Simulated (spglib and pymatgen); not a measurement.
Tm₅Pt₄: orthorhombic, a = 7.3746 Å, b = 14.3199 Å, c = 7.4555 Å, α = 90.00°, β = 90.00°, γ = 90.00°.

Q: Give the spacings of the planes (123) and (010) and the angle between them.

A: d(123) = 2.237 Å, d(010) = 14.320 Å, angle between normals 71.8°; both lie in the zone [-3 0 1].

Q: Give the spacings of the planes (0 -1 2) and (1 -2 2) and the angle between them.

A: d(0 -1 2) = 3.608 Å, d(1 -2 2) = 3.017 Å, angle between normals 27.2°; both lie in the zone [221].

Q: Compute d for (100) and (130) and their interplanar angle.

A: d(100) = 7.375 Å, d(130) = 4.007 Å, angle between normals 57.1°; both lie in the zone [001].

The structure is the DFT-relaxed one (GGA, GGA+U or r2SCAN) of Materials Project entry mp-1199106. Analysis: spglib and pymatgen, 0.01 Å.
